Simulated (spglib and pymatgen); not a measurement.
VAg2AsO6: one structure

```cif
data_Ag4As2O12V2
_chemical_formula_sum 'V2 Ag4 As2 O12'
_space_group_name_H-M_alt 'P-1'
_space_group_IT_number 2
_space_group_name_Hall '-P 1'
_cell_length_a 6.53573
_cell_length_b 6.53735
_cell_length_c 7.20619
_cell_angle_alpha 91.660
_cell_angle_beta 116.087
_cell_angle_gamma 90.035
loop_
_atom_site_label
_atom_site_type_symbol
_atom_site_symmetry_multiplicity
_atom_site_Wyckoff_symbol
_atom_site_fract_x
_atom_site_fract_y
_atom_site_fract_z
_atom_site_occupancy
V1 V 2 i 0.11710 0.08070 0.72440 1
Ag1 Ag 2 i 0.11330 0.38410 0.24170 1
Ag2 Ag 2 i 0.62220 0.37280 0.28430 1
As1 As 2 i 0.34190 0.84740 0.19120 1
O1 O 2 i 0.39110 0.61840 0.31260 1
O2 O 2 i 0.77610 0.18800 0.07540 1
O3 O 2 i 0.40870 0.01040 0.72160 1
O4 O 2 i 0.16370 0.99550 0.25650 1
O5 O 2 i 0.00890 0.79720 0.50950 1
O6 O 2 i 0.21050 0.27050 0.90250 1
```

Question: With the formal charges V +5, Ag +1, As +5, O -2, give the electrostatic site potentials and the Ewald energy per formula unit.

Answer: Ewald energy -435.70 eV per VAg2AsO6 (-42039 kJ/mol). Potentials: V (2i) -50.96 V, Ag (2i at 0.113, 0.384, 0.242) -14.29 V, Ag (2i at 0.622, 0.373, 0.284) -14.79 V, As (2i) -51.49 V, O (2i at 0.391, 0.618, 0.313) 24.17 V, O (2i at 0.776, 0.188, 0.075) 28.01 V, O (2i at 0.409, 0.010, 0.722) 30.42 V, O (2i at 0.164, 0.996, 0.257) 30.65 V, O (2i at 0.009, 0.797, 0.509) 26.12 V, O (2i at 0.211, 0.271, 0.902) 25.66 V (zero of potential: the cell average). This is the point-charge term alone, without repulsion, polarisation or covalency.

The structure is the DFT-relaxed one (GGA, GGA+U or r2SCAN) of Materials Project entry mp-1188566. (spglib and pymatgen; tolerance 0.01 Å.)
